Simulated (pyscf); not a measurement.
Single points on ωB97X-D3(BJ)/def2-SVP structures (PySCF, gas phase).

Task: For the elementary gas-phase step H₃C–Si(CH₃)(CH₃)–CH₃ + hydrogen chloride (HCl) -> H₃C–Si(CH₃)(CH₃)–Cl + methane (CH₄) (singlet surface; C–Si, Cl–H broken, Cl–Si, C–H formed), what barrier and reaction energy does ωB97M-D3(BJ)/def2-TZVP give, measured from the separated reactants?

Result: ΔE‡ = 1.50 eV, ΔE = -1.27 eV. Zero-point energy shifts the barrier by +0.07 eV. It is a four-centre exchange, with an imaginary mode of 413i cm⁻¹. This is the saddle that the search found; another between the same sides may lie lower.
